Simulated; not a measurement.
## Habitual settings against a tight run: Ti₂O (P1, 9 atoms in the cell)

Self-consistent single point.

```yaml
crystal:
  lattice:
    - [4.64955, 0.00000, 0.00000]
    - [0.00000, 2.93771, 0.00000]
    - [-0.28470, 0.00000, 8.19819]
  atoms:
    - { symbol: Ti, position: [0.74924, 0.48353, 0.08222] }
    - { symbol: Ti, position: [0.26021, 0.49428, 0.92367] }
    - { symbol: Ti, position: [0.25181, 0.49255, 0.57091] }
    - { symbol: Ti, position: [0.74011, 0.50592, 0.42670] }
    - { symbol: Ti, position: [0.73947, 0.99661, 0.75259] }
    - { symbol: Ti, position: [0.25573, 0.00559, 0.24772] }
    - { symbol: O, position: [0.71220, 0.01721, 0.25009] }
    - { symbol: O, position: [0.28564, 0.98838, 0.73683] }
    - { symbol: O, position: [0.00559, 0.01592, 0.00927] }
```

Computed with LDA (PW92), PAW files made with PBE (plane waves).

Base settings: basis.ecutwfc = 420 eV; kpoints.mp_grid.grid = 5 8 3; kpoints.mp_grid.shift = 0.5 0.5 0.5; hamiltonian.xc = lda; hamiltonian.pseudopotentials = {kind: paw} (the program's default PAW files); scf.occupations.method = cold; scf.occupations.width = 0.05 eV.

Tight run (finer mesh or higher cutoff; not a proven limit): basis.ecutwfc: 420 eV → 590 eV; kpoints.mp_grid.grid: 5 8 3 → 7 11 5; scf.convergence.dr2_threshold: default (1e-07 eV) → 1e-09 eV. It gave Fermi level (on the code's own zero) 14.42 eV; pressure -9.15 GPa; largest force (vector length) 1.640 eV/Å.

Quick runs, as changes from the base:
- A: the base itself
- B: basis.ecutwfc: 420 eV → 250 eV; kpoints.mp_grid.grid: 5 8 3 → 3 3 3; scf.occupations.method: cold → fermi_dirac; scf.occupations.width: 0.05 eV → 0.272 eV
- C: basis.ecutwfc: 420 eV → 335 eV; kpoints.mp_grid.grid: 5 8 3 → 2 2 2; hamiltonian.xc: lda → pbesol; scf.convergence.dr2_threshold: default (1e-07 eV) → 0.0001 eV [PBEsol]
- D: kpoints.mp_grid.grid: 5 8 3 → 4 4 4; scf.occupations.method: cold → fermi_dirac; scf.occupations.width: 0.05 eV → 0.5 eV
- E: basis.ecutwfc: 420 eV → 295 eV; kpoints.mp_grid.grid: 5 8 3 → 4 4 4; scf.occupations.width: 0.05 eV → 0.5 eV

Energies are extrapolated to zero smearing width, which holds to low order in the width alone.

Dashes: time of B, C, E, under 30 s; energy of C, another energy zero.

† marks runs with another functional, U, potentials or spin treatment: their distance from the tight run is not a convergence error alone.

The count of work is k-points × plane waves × bands × iterations; it is no time. Core times come from one kind of shared machine and are given to one figure; runs under 30 s give none.

Pressures in the table are the program's without its Pulay estimate, at a fixed set of plane waves; the tight run's value above holds the estimate.

The starting cell comes from a database of computed structures (which also holds hypothetical and non-ambient phases and stackings), without a prior relaxation at this level. Its atoms were displaced at random from the sites of space group no. 10. Spin polarisation is off, so a magnetic state, if there is one, cannot be reached. In the base run, with a pressure of about -9 GPa the cell is away from its equilibrium volume at this level. In the base run, forces exceed 1 eV/Å.

```tsv
run	energy less tight (meV/atom)	pressure less tight (GPa)	largest miss in a force vector (eV/Å)	count of work / tight	core time / tight (rough)
A	3.0	-0.27	0.035	0.16	0.2
B	919.2	-62.41	0.472	0.016	–
C†	–	1.93	0.856	0.0055	–
D	40.3	4.96	0.166	0.091	0.1
E	202.2	-18.48	0.098	0.051	–
```

Among the runs at the tight run's level, the energy misses run from 3.0 to 919.2 meV/atom.

Left out of this page: 1 run of the series outside the window shown, repeating another row's setting, or not comparable.

Keys are those of the program.
